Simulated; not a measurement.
# 1T-MnBrI bilayer (AA) in a perpendicular field

What dipole does a perpendicular field induce in the 1T-MnBrI bilayer (AA), and does the gap follow? A positive field points along +c.

Method: plane-wave DFT, PBE-D3(BJ), built-in PAW.

### Step 1. The structure

The cell holds 6 atoms: 2 I, 2 Mn and 2 Br. Cell: a = 3.666 Å, b = 3.666 Å, c = 50.009 Å, α = 90.0°, β = 90.0°, γ = 120.0°. Regions: layer 1: 1T-MnBrI, 3 atoms (1 I, 1 Mn and 1 Br); layer 2: 1T-MnBrI, 3 atoms (1 I, 1 Mn and 1 Br). Vacuum lies along c.

As a file:

```cif
data_structure
_symmetry_space_group_name_H-M 'P 1'
_symmetry_Int_Tables_number 1
_cell_length_a 3.6664
_cell_length_b 3.6664
_cell_length_c 50.0090
_cell_angle_alpha 90.000
_cell_angle_beta 90.000
_cell_angle_gamma 120.000
_cell_volume 582.18
loop_
_atom_site_label
_atom_site_type_symbol
_atom_site_fract_x
_atom_site_fract_y
_atom_site_fract_z
_atom_site_occupancy
I1 I 0.66667 0.33333 0.40493 1
Mn2 Mn 0.00000 0.00000 0.43942 1
Br3 Br 0.33333 0.66667 0.46751 1
I4 I 0.66667 0.33333 0.53249 1
Mn5 Mn 0.00000 0.00000 0.56698 1
Br6 Br 0.33333 0.66667 0.59507 1
```

### Step 2. Relaxation

The starting cell is a guess, so the in-plane lattice and the atoms are relaxed first, with the slab cut off from its images along the normal.

input.yaml

```yaml
crystal:
  lattice:
    - [3.666403, 0.0, 0.0]
    - [-1.8332015, 3.1751981385, 0.0]
    - [0.0, 0.0, 50.0090040603]
  atoms:
    - { symbol: I, position: [0.6666666667, 0.3333333333, 0.4049270802] }
    - { symbol: Mn, position: [0.0, 0.0, 0.4394160474], spin: 4.0 }
    - { symbol: Br, position: [0.3333333333, 0.6666666667, 0.4675058516] }
    - { symbol: I, position: [0.6666666667, 0.3333333333, 0.5324941484] }
    - { symbol: Mn, position: [0.0, 0.0, 0.5669831156], spin: 4.0 }
    - { symbol: Br, position: [0.3333333333, 0.6666666667, 0.5950729198] }
  periodic: [true, true, false]
magnetization:
  spin_polarized: true
kpoints:
  mp_grid: { grid: [12, 12, 1] }
hamiltonian:
  xc: pbe
  dispersion: d3bj
scf:
  occupations: { method: fermi_dirac, width: 0.05 }
  convergence: { dr2_threshold: 1.0e-09 }
relax:
  f_tol: 0.004
  max_steps: 90
  cell: {}
output:
  write_potential: true
  write_density: true
  volumetric_format: npy
```

Launch:

```console
dft run input.yaml --threads 4 --pin off --max-ram 12288MiB --backend cpu --events-out ev --progress --plain --runs-dir out
```

Numbers of over 12 decimals in the logs are rounded to 6 here.

Output:

```text
Warning: relax.cell: scf.convergence.dr2_threshold = 1e-9 eV is looser than the 1.57645308944e-10 eV advised for a relaxation that steers and ends on the stress (1e-10 eV for each atom of the cell: 6, times the square of relax.cell.stress_2d_tol = 0.05 N/m over 19.5 Å (the atoms' height at the walk's start and 5 Å past either face), 2.563e-2 GPa, over a crystal's default 0.05). What an SCF threshold leaves in a stress goes as its square root, and in the free energy as the threshold itself, and one threshold admits the most on a small cell: [figures from the program's tests cut] Set scf.convergence.dr2_threshold to 1.57645308944e-10 eV or tighter. [rest of the remark cut]
Engine: dft, x86_64-unknown-linux-gnu
Pseudopotentials: kind: paw
Pseudopotential: I, paw, valence charge 17, recommended cutoff 420 eV (normal), I.paw
Pseudopotential: Mn, paw, valence charge 15, recommended cutoff 420 eV (normal), Mn.paw
Pseudopotential: Br, paw, valence charge 7, recommended cutoff 420 eV (normal), Br.paw
Functional definition: PBE
  parameter kappa = 0.804
  parameter beta = 0.066725
  exchange = pbe_x(kappa = kappa, mu = beta*pi^2/3)
  correlation = pbe_c(beta = beta)
Crystal: 6 atoms, lattice volume = 582.183 Å³
Basis set: ecut = 420 eV, 11327 PW (Γ), exchange–correlation on 50×50×720 points (8 copies of the dense FFT grid, shifted against one another)
Bands: 52, of which v1, the nominal top of the filled ones, is band 39 counted from 1 (38 counted from 0)
Symmetry: 6 space group operations
Space group: P3m1 (ITA 156), of the structure as read, at distance tolerance 8.3e-5 Å
Magnetic group: BNS 156.49 (UNI 1279), of the structure as read, at distance tolerance 8.3e-5 Å
k-points: 19 of 144 (time reversal used)
Non-local potential: I, projectors of the file, l = 0: 2, l = 1: 2, l = 2: 2, l = 3: 2
Non-local potential: Mn, projectors of the file, l = 0: 3, l = 1: 2, l = 2: 3, l = 3: 1
Non-local potential: Br, projectors of the file, l = 0: 2, l = 1: 2, l = 2: 2
PAW form: soft (Blöchl's): semilocal exchange-correlation on the pseudo side does not see the compensation charge
PAW one-centre angular grid: I, 590 points (default); XC on 64 Gauss nodes
PAW one-centre angular grid: Mn, 590 points (default); XC on 64 Gauss nodes
PAW one-centre angular grid: Br, 110 points (default); XC on 64 Gauss nodes
Initial density: superposition of atomic densities (neutral atoms: chi_scale 0, normalization atom)
Starting moments: Σ|m| = 8 μB on 2 of 6 sites
Initial wavefunctions: pseudopotential atomic-orbital guess
Functional: x = pbe(κ = 0.804, μ = 0.219515), c = pbe(β = 0.066725)
iter 1 solved again at ethr=1.78e-3 eV; its pass at ethr=3.10e-3 eV (dr2=1.39e0 eV) is discarded
SCF iter   1: F=—  HF=-28392.081146 eV  |F-HF|=—  |Δ(HF+E_count)|=         —  Δρ=2.03e-2 (↑2.03e-2 ↓9.21e-3)  dr2=1.41e0  dr2_m=1.02e0  M=9.556 μB ∫|m|=9.557 μB  β_m=0.30  ethr=1.78e-3  ⟨swp⟩=2.6  Hψ=16822  notcnv=0  defer=3
Mixer restart at iter 1: flushing history
preconditioner: auto → LDOS  [metal: Δε(μ)=0.029 eV  Ē_g=9.404 eV  σ=0.050 eV  W_gap=0.14  n_scr=30 (ndim 8)  ℏωp=10.0 eV  f_vac=0.732  D(μ)=3.40/eV (n_scr^D=16)]
spin=Collinear: LDOS preconditioning applied to the charge; magnetization (m = ρ↑ − ρ↓) channel mixes plain (no charge-response kernel on spin).
SCF iter   2: F=—  HF=-28392.833898 eV  |F-HF|=—  |Δ(HF+E_count)|=   7.53e-1  Δρ=1.34e-2 (↑1.34e-2 ↓8.05e-3)  dr2=3.48e-1  dr2_m=5.57e-1  M=9.743 μB ∫|m|=9.744 μB  β_m=0.57  ethr=1.78e-3  ⟨swp⟩=4.2  Hψ=4018  notcnv=0  defer=83
SCF iter   3: F=—  HF=-28393.920494 eV  |F-HF|=—  |Δ(HF+E_count)|=    1.09e0  Δρ=3.13e-3 (↑1.43e-3 ↓3.13e-3)  dr2=8.30e-2  dr2_m=8.24e-3  M=9.953 μB ∫|m|=9.954 μB  β_m=0.64  ethr=4.47e-4  ⟨swp⟩=4.9  Hψ=4988  notcnv=0  defer=178
SCF iter   4: F=—  HF=-28393.919036 eV  |F-HF|=—  |Δ(HF+E_count)|=         —  Δρ=2.23e-3 (↑2.23e-3 ↓7.41e-4)  dr2=3.37e-2  dr2_m=8.59e-3  M=9.957 μB ∫|m|=9.959 μB  β_m=0.64  ethr=1.06e-4  ⟨swp⟩=3.3  Hψ=4516  notcnv=0  defer=212
SCF iter   5: F=—  HF=-28393.916931 eV  |F-HF|=—  |Δ(HF+E_count)|=   2.11e-3  Δρ=4.00e-4 (↑4.00e-4 ↓3.70e-4)  dr2=9.26e-3  dr2_m=1.09e-4  M=9.957 μB ∫|m|=9.959 μB  β_m=0.55  ethr=4.33e-5  ⟨swp⟩=3.1  Hψ=4407  notcnv=0  defer=212
SCF iter   6: F=—  HF=-28393.915435 eV  |F-HF|=—  |Δ(HF+E_count)|=   1.50e-3  Δρ=1.18e-4 (↑9.86e-5 ↓1.18e-4)  dr2=3.06e-4  dr2_m=3.35e-5  M=9.961 μB ∫|m|=9.963 μB  β_m=0.59  ethr=1.19e-5  ⟨swp⟩=2.8  Hψ=3808  notcnv=0  defer=212
SCF iter   7: F=—  HF=-28393.915590 eV  |F-HF|=—  |Δ(HF+E_count)|=   1.56e-4  Δρ=5.12e-5 (↑4.61e-5 ↓5.12e-5)  dr2=7.78e-5  dr2_m=8.13e-6  M=9.962 μB ∫|m|=9.964 μB  β_m=0.54  ethr=3.93e-7  ⟨swp⟩=3.1  Hψ=3753  notcnv=0  defer=212
SCF iter   8: F=—  HF=-28393.915617 eV  |F-HF|=—  |Δ(HF+E_count)|=   2.67e-5  Δρ=2.32e-5 (↑2.02e-5 ↓2.32e-5)  dr2=1.79e-6  dr2_m=2.26e-6  M=9.962 μB ∫|m|=9.964 μB  β_m=0.63  ethr=9.97e-8  ⟨swp⟩=3.7  Hψ=3866  notcnv=0  defer=212
SCF iter   9: F=—  HF=-28407.874652 eV  |F-HF|=—  |Δ(HF+E_count)|=         —  Δρ=1.29e-1 (↑1.29e-1 ↓1.20e-1)  dr2=5.79e-1  dr2_m=8.30e1  M=0.298 μB ∫|m|=9.513 μB  β_m=1.00  ethr=2.30e-9  ⟨swp⟩=3.2  Hψ=4230  notcnv=0  defer=212
Mixer restart at iter 9: flushing history
SCF iter  10: F=—  HF=-28394.481965 eV  |F-HF|=—  |Δ(HF+E_count)|=    1.34e1  Δρ=2.05e-2 (↑4.47e-3 ↓2.05e-2)  dr2=1.12e0  dr2_m=7.85e-1  M=0.075 μB ∫|m|=9.826 μB  β_m=0.63  ethr=6.41e-5  ⟨swp⟩=6.2  Hψ=6259  notcnv=0  defer=223
SCF iter  11: F=—  HF=-28393.960394 eV  |F-HF|=—  |Δ(HF+E_count)|=   5.22e-1  Δρ=5.66e-3 (↑5.66e-3 ↓2.56e-3)  dr2=9.62e-2  dr2_m=7.83e-2  M=0.011 μB ∫|m|=9.889 μB  β_m=0.65  ethr=6.41e-5  ⟨swp⟩=6.1  Hψ=6517  notcnv=0  defer=176
SCF iter  12: F=—  HF=-28393.952232 eV  |F-HF|=—  |Δ(HF+E_count)|=   8.16e-3  Δρ=3.64e-3 (↑1.63e-3 ↓3.64e-3)  dr2=6.77e-2  dr2_m=3.28e-2  M=-0.003 μB ∫|m|=9.899 μB  β_m=0.67  ethr=6.41e-5  ⟨swp⟩=4.4  Hψ=5166  notcnv=0  defer=173
SCF iter  13: F=—  HF=-28393.936026 eV  |F-HF|=—  |Δ(HF+E_count)|=   1.62e-2  Δρ=9.65e-4 (↑5.58e-4 ↓9.65e-4)  dr2=3.39e-2  dr2_m=6.38e-4  M=0.004 μB ∫|m|=9.907 μB  β_m=0.54  ethr=6.41e-5  ⟨swp⟩=4.1  Hψ=4613  notcnv=0  defer=178
SCF iter  14: F=—  HF=-28393.929464 eV  |F-HF|=—  |Δ(HF+E_count)|=   6.56e-3  Δρ=1.51e-4 (↑1.51e-4 ↓9.94e-5)  dr2=3.16e-4  dr2_m=6.01e-5  M=-0.003 μB ∫|m|=9.907 μB  β_m=0.63  ethr=4.35e-5  ⟨swp⟩=3.2  Hψ=3737  notcnv=0  defer=184
SCF iter  15: F=—  HF=-28393.929559 eV  |F-HF|=—  |Δ(HF+E_count)|=   9.55e-5  Δρ=4.33e-5 (↑4.33e-5 ↓3.53e-5)  dr2=4.80e-5  dr2_m=3.06e-6  M=-0.003 μB ∫|m|=9.907 μB  β_m=0.62  ethr=4.05e-7  ⟨swp⟩=3.5  Hψ=3787  notcnv=0  defer=185
[...]
preconditioner: auto → Resta (q_TF=auto, 1.902 Å⁻¹)  ε∞=2.0  [insulator: Δε(μ)=0.893 eV  Ē_g=9.021 eV  σ=0.050 eV  W_gap=1.00  n_scr=84 (ndim 8)  ℏωp=9.2 eV  f_vac=0.733  D(μ)=0.00/eV (n_scr^D=0)  ε∞_Penn≈2.0  vacuum switching on, ρ_ref=5.9e-3 e/Å³]
spin=Collinear: Resta preconditioning applied to the charge; magnetization (m = ρ↑ − ρ↓) channel mixes plain (no charge-response kernel on spin).
SCF iter   2: F=—  HF=-28395.053509 eV  |F-HF|=—  |Δ(HF+E_count)|=   1.93e-3  Δρ=8.53e-6 (↑8.52e-6 ↓8.53e-6)  dr2=5.57e-8  dr2_m=3.16e-10  M=-0.000 μB ∫|m|=9.970 μB  β_m=0.60  ethr=4.52e-10  ⟨swp⟩=5.5  Hψ=7161  notcnv=0  defer=1
SCF iter   3: F=—  HF=-28395.054034 eV  |F-HF|=—  |Δ(HF+E_count)|=   5.25e-4  Δρ=1.79e-6 (↑1.79e-6 ↓1.79e-6)  dr2=3.55e-9  dr2_m=2.97e-10  M=-0.000 μB ∫|m|=9.970 μB  β_m=0.63  ethr=7.13e-11  ⟨swp⟩=3.7  Hψ=3912  notcnv=0  defer=5
SCF iter   4: F=—  HF=-28395.054099 eV  |F-HF|=—  |Δ(HF+E_count)|=   6.47e-5  Δρ=1.81e-7 (↑1.74e-7 ↓1.81e-7)  dr2=2.81e-10  dr2_m=3.50e-11  M=-0.000 μB ∫|m|=9.970 μB  β_m=0.70  ethr=4.55e-12  ⟨swp⟩=3.9  Hψ=4447  notcnv=0  defer=15
iter 5 met the thresholds in force, and the SCF goes on: an eigenvalue changes by 5.46 meV, over its tolerance of 0.05 meV (output.eigenvalues, Limitations)
SCF iter   5: F=-28395.054100 eV  HF=-28395.054100 eV  |F-HF|=5.97e-8  |Δ(HF+E_count)|=   1.78e-6  Δρ=8.96e-8 (↑8.96e-8 ↓7.53e-8)  dr2=6.28e-11  dr2_m=3.39e-11  M=-0.000 μB ∫|m|=9.970 μB  β_m=0.72  ethr=1.00e-12  ⟨swp⟩=22.2  Hψ=16642  notcnv=0
iter 6 met the thresholds in force, and the SCF goes on: an eigenvalue changes by 2.18 meV, over its tolerance of 0.05 meV (output.eigenvalues, Limitations)
SCF iter   6: F=-28395.054100 eV  HF=-28395.054100 eV  |F-HF|=8.30e-9  |Δ(HF+E_count)|=   5.04e-8  Δρ=3.68e-8 (↑3.08e-8 ↓3.68e-8)  dr2=2.37e-11  dr2_m=3.40e-12  M=-0.000 μB ∫|m|=9.970 μB  β_m=1.00  ethr=1.00e-12  ⟨swp⟩=9.7  Hψ=10067  notcnv=0
Mixer restart at iter 6: flushing history
iter 7 met the thresholds in force, and the SCF goes on: an eigenvalue changes by 0.08 meV, over its tolerance of 0.05 meV (output.eigenvalues, Limitations)
SCF iter   7: F=-28395.054100 eV  HF=-28395.054100 eV  |F-HF|=1.42e-10  |Δ(HF+E_count)|=   8.58e-9  Δρ=4.04e-8 (↑4.04e-8 ↓2.68e-8)  dr2=1.01e-10  dr2_m=2.13e-12  M=-0.000 μB ∫|m|=9.970 μB  β_m=1.00  ethr=1.00e-12  ⟨swp⟩=9.2  Hψ=10427  notcnv=0  κ⁻¹=1.0e0(r=1)
SCF iter   8: F=-28395.054100 eV  HF=-28395.054100 eV  |F-HF|=3.27e-10  |Δ(HF+E_count)|=  1.20e-10  Δρ=1.50e-8 (↑1.50e-8 ↓9.94e-9)  dr2=8.06e-12  dr2_m=4.64e-13  M=-0.000 μB ∫|m|=9.970 μB  ethr=1.00e-12  ⟨swp⟩=6.6  Hψ=9248  notcnv=0
the starting moments were not kept: 1 of 2 ended reversed and 1 kept their direction, counting a site from 0.1 μB. The largest reversed, site 4 (counted from 0, in the order of the report's site_moments_mub), started with +4.0 μB and closes at -4.4e0 μB in its sphere. The net magnetisation is 1.1e-7 μB in size, at most 0.1 of the 8 μB that the starting moments add up to as vectors.
SCF 9 converged in 8 iterations: F = -28395.054100 eV  dr2 = 8.06e-12
relax step   9: F+E_penalty+E_count = -28395.05410050 eV  Δ(F+E_penalty+E_count) = -5.436e-5 eV  max|allowed force component| = 4.053e-4 eV/Å  Δτ_max = 0.0000 Å  P = +0.010 N/m  Ω = 678.878 Å³  fix = [c, alpha, beta]  reactions: c +0.000 N/m  stress off target by 1.04e-2 N/m on what of the cell is left free  SCF on the basis re-selected at this cell (its energy is not comparable with the rows above)  (8 SCF iters)
basis re-selected at this cell: Δ(F+E_penalty+E_count) = -5.436e-5 eV, ΔP = -0.001 N/m vs the last step (what re-selecting the basis moved, of the pressure what is left beyond the Pulay correction that the steps carried, after the strain that the cell walked since its last selection, with what the two solves' SCF thresholds leave and, on support functions, any second-order correction that the steps lacked; it is no m [...]
WARN: The output density's exchange-correlation potential varies sharply where the density is thin. Do not read a vacuum level from v_tot or v_xc, or from such a field of the output density. On a cell that repeats whose density bears no net charge and no dipole along the vacuum's axis use v_es (v_loc + v_h of the components); under efield.dipole_correction with no amplitude use v_es + v_field, which holds any externa [...]
SCF converged after 8 iterations
an eigenvalue changed by more than its tolerance at an iteration that met the thresholds in force, so the SCF went on 3 times, its first undamped step at iteration 6: the last check found none over its tolerance
Magnetization: -0.0000 μB (39.0000 up, 39.0000 down)
Absolute magnetization: 9.9697 μB (∫|ρ↑−ρ↓|, with the PAW one-centre terms)
Spin contamination: 5.0133 ħ² per cell (⟨S²⟩ above its minimum at these occupations)
Per-site moments (μB) at R_I (Å): [(0.118470, 1.181843), (4.383897, 1.114831), (0.099478, 1.114831), (-0.115990, 1.180737), (-4.387990, 1.116762), (-0.101252, 1.116762)]
Free energy (F): -28395.054100 eV
Harris-Foulkes:  -28395.054100 eV  (|F-HF|=3.27e-10)
Internal energy: -28395.054093 eV  (E = F + TS)
E sigma→0 (E₀):  -28395.054097 eV
Entropy (-TS):   -0.000007 eV (-0.001 meV/atom)
Fermi energy:    -4.899015 eV
--- Per-component energies (eV) ---
  E_band       = -2409.763195
  E_kinetic    = 1241.551842
  E_local      = -354971.905655  (includes V_loc(G=0)·N_el)
  E_nonlocal   = 467.291119
  E_hartree    = 176538.869497
  E_xc         = -1005.032651
  E_vxc        = -745.325573  (∫ρ·V_xc dr)
  E_paw        = -16742.614699  (= ΣΔE_a)
  E_vpaw       = -1479.113515  (= ΣTr[D̂ρ^β])
  E_aug_tail   = -0.000022  (compensation charges beyond the density's cutoff)
  E_ewald      = 166078.456790
  E_disp       = -1.670313  (pairwise vdW)
  E_smearing   = -0.000007  (= −TS)
  E_closure    = 0.000000  (closes the sum)
  Σ components = -28395.054100   (vs F -28395.054100, Δ=0.00e0)
--- Forces (eV/Å), atoms counted from 1 ---
  atom   1  I      0.00000000    -0.00000000    -0.00026770
  atom   2  Mn    -0.00000000    -0.00000000     0.00040539
  atom   3  Br     0.00000000     0.00000000    -0.00019188
  atom   4  I      0.00000000    -0.00000000    -0.00021326
  atom   5  Mn    -0.00000000    -0.00000000     0.00021855
  atom   6  Br     0.00000000     0.00000000     0.00004920
  max |Σ_I F_I| component: 2.99e-7 eV/Å
--- 2D stress c σ (N/m, compression-positive) ---
        0.010359       0.000000      -0.000000
        0.000000       0.010359      -0.000000
       -0.000000      -0.000000       0.000000
  P = ½ c Tr σ = 0.0104 N/m
--- Band table (eV; the first three rows and the last of 38) ---
  k-point 0 ↑: bands = [... 35 lower, -6.2665, -6.2665, -5.5061, -5.5061, -3.9265, -3.9265, -3.7718, -2.8651, ... 9 higher]
  k-point 1 ↑: bands = [... 35 lower, -6.5823, -6.3498, -5.7755, -5.5537, -3.9263, -3.8597, -3.7019, -3.0084, ... 9 higher]
  k-point 2 ↑: bands = [... 35 lower, -6.8880, -6.5523, -6.2357, -5.6573, -3.9778, -3.7135, -3.5660, -3.1745, ... 9 higher]
  k-point 18 ↓: bands = [... 35 lower, -7.5032, -7.4051, -6.2673, -5.8807, -3.8844, -3.7774, -3.6631, -3.3542, ... 9 higher]
  the weakly bound empty levels are not read free of the cell's end (no_gap_told)
--- Relaxed structure (7 steps of the walk, 7 accepted, 2 SCFs on fresh bases) ---
  F+E_penalty+E_count = -28395.05410050 eV   max|allowed force component| = 4.053e-4 eV/Å   (the final SCF, on the basis selected at the relaxed cell)
  cell:  # Å, volume = 678.8782 Å³
    - [3.959191, 1.0835347945370664e-17, 0]
    - [-1.979596, 3.428760, 0]
    - [0, 0, 50.0090040603]
  atoms:
    - { symbol: I, position: [0.666667, 0.333333, 0.403835] }
    - { symbol: Mn, position: [-1.5773066099604995e-18, 0, 0.438374] }
    - { symbol: Br, position: [0.333333, 0.666667, 0.467207] }
    - { symbol: I, position: [0.666667, 0.333333, 0.533024] }
    - { symbol: Mn, position: [7.451810173027579e-19, 0, 0.567475] }
    - { symbol: Br, position: [0.333333, 0.666667, 0.596483] }
```

Elapsed: 3.7 min, on 4 threads of Intel Xeon Platinum 8559C (Emerald Rapids), shared host; peak memory 1.9 GiB.

Relaxation path:

| step | energy less that of the first step (eV) | largest force component (eV/Å) | volume (Å³) |
| --- | --- | --- | --- |
| 1 | 0.0000 | 1.5553 | 582.18 |
| 2 | -0.8714 | 1.0470 | 637.58 |
| 3 | -1.1097 | 0.2478 | 679.27 |
| 4 | -1.1154 | 0.1470 | 679.07 |
| 5 | -1.1187 | 0.0042 | 677.47 |
| 6 | -1.1187 | 0.0005 | 677.75 |
| 7* | -1.1244 | 0.0005 | 677.75 |
| 8 | -1.1244 | 0.0004 | 678.88 |
| 9* | -1.1245 | 0.0004 | 678.88 |

Relaxation steps marked * repeat the geometry before them on a plane-wave basis chosen anew for their cell, so energy and pressure can jump there.

The run keeps the 6 symmetry operations that it works with, so distortions that break them were not tested.

| cell as run | before | after | change |
| --- | --- | --- | --- |
| a (Å) | 3.666 | 3.959 | +8.0 % |
| b (Å) | 3.666 | 3.959 | +8.0 % |

The atoms that moved most (Å, along periodic axes as changes of fractional coordinates times the final cell, across vacuum about the mean position):

| atom | dx | dy | dz | length |
| --- | --- | --- | --- | --- |
| Br6 | 0.000 | 0.000 | 0.071 | 0.071 |
| I1 | 0.000 | 0.000 | -0.055 | 0.055 |
| Mn2 | 0.000 | 0.000 | -0.052 | 0.052 |
| I4 | 0.000 | 0.000 | 0.027 | 0.027 |
| Mn5 | 0.000 | 0.000 | 0.025 | 0.025 |
| Br3 | 0.000 | 0.000 | -0.015 | 0.015 |

Final coordinates:

```cif
data_structure
_symmetry_space_group_name_H-M 'P 1'
_symmetry_Int_Tables_number 1
_cell_length_a 3.9592
_cell_length_b 3.9592
_cell_length_c 50.0090
_cell_angle_alpha 90.000
_cell_angle_beta 90.000
_cell_angle_gamma 120.000
_cell_volume 678.88
loop_
_atom_site_label
_atom_site_type_symbol
_atom_site_fract_x
_atom_site_fract_y
_atom_site_fract_z
_atom_site_occupancy
I1 I 0.66667 0.33333 0.40383 1
Mn2 Mn 0.00000 0.00000 0.43837 1
Br3 Br 0.33333 0.66667 0.46721 1
I4 I 0.66667 0.33333 0.53302 1
Mn5 Mn 0.00000 0.00000 0.56748 1
Br6 Br 0.33333 0.66667 0.59648 1
```

This step gave:

```
site moments : 0.1185, 4.384, 0.09948, -0.1160, -4.388, -0.1013 μB
```

Site moment by atom:

| atom | site moment (μB) |
| --- | --- |
| I1 | 0.12 |
| Mn2 | 4.38 |
| Br3 | 0.10 |
| I4 | -0.12 |
| Mn5 | -4.39 |
| Br6 | -0.10 |

The lattice constant a goes from 3.666 to 3.959 Å.

[end of part 1 of 4]

[Logs are printed without paths, hosts, clocks, repeated set-up lines and the standing remarks that a program may print on its own settings, such as how far it seeks lower states.]

[Hosts, paths, dates, database ids (printed as entryN), source tags and the programs' standing remarks are cut or masked in the printed files.]

[Maps of the electrostatic potential energy from the program leave out the sawtooth potential of an applied field or a dipole correction, so their vacuum need not be flat; planar profiles and work functions include it.]
